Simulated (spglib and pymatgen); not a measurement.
```cif
data_Dy3Rh3Sn3
_chemical_formula_sum 'Dy3 Sn3 Rh3'
_space_group_name_H-M_alt 'P-62m'
_space_group_IT_number 189
_space_group_name_Hall 'P -6 -2'
_cell_length_a 7.56868
_cell_length_b 7.56868
_cell_length_c 3.77650
_cell_angle_alpha 90.000
_cell_angle_beta 90.000
_cell_angle_gamma 120.000
loop_
_atom_site_label
_atom_site_type_symbol
_atom_site_symmetry_multiplicity
_atom_site_Wyckoff_symbol
_atom_site_fract_x
_atom_site_fract_y
_atom_site_fract_z
_atom_site_occupancy
Dy1 Dy 3 g 0.40604 0.40604 0.50000 1
Sn1 Sn 3 f 0.00000 0.26288 0.00000 1
Rh1 Rh 2 c 0.33333 0.66667 0.00000 1
Rh2 Rh 1 b 0.00000 0.00000 0.50000 1
```

List the strongest reflections for Ag Kα radiation (λ = 0.560885 Å).

Simulated powder pattern, Ag Kα, λ = 0.560885 Å (kinematic, ideal powder, no thermal factors, no anomalous dispersion; the 30 strongest lines at most, above 1 %, up to 2θ = 30°):

```csv
2θ (°),I/Imax (%),hkl
9.82,6.2,(2 0 -2 0)
12.04,100,(1 1 -2 1)
13.00,45,(2 1 -3 0)
13.01,82,(2 0 -2 1)
14.75,41,(3 0 -3 0)
15.56,20,(2 1 -3 1)
17.05,2.8,(2 2 -4 0)
17.08,24,(0002)
17.75,16,(3 1 -4 0)
19.08,5.4,(2 2 -4 1)
19.71,2.6,(4 0 -4 0)
19.72,18,(3 1 -4 1)
21.50,3.4,(3 2 -5 0)
21.50,2.2,(4 0 -4 1)
21.53,22,(2 1 -3 2)
22.61,4.0,(4 1 -5 0)
22.64,24,(3 0 -3 2)
23.16,37,(3 2 -5 1)
24.20,4.7,(4 1 -5 1)
24.71,4.6,(5 0 -5 0)
24.73,12,(3 1 -4 2)
25.69,3.4,(3 3 -6 0)
26.17,21,(5 0 -5 1)+(4 2 -6 0)
27.16,9.8,(1 1 -2 3)
27.57,7.2,(4 2 -6 1)+(5 1 -6 0)
27.59,3.1,(3 2 -5 2)
27.61,9.2,(2 0 -2 3)
28.48,3.8,(4 1 -5 2)
28.90,7.2,(5 1 -6 1)
28.94,2.9,(2 1 -3 3)
```

Structure: Materials Project mp-1079974, relaxed with DFT. By spglib and pymatgen, symprec 0.01 Å.
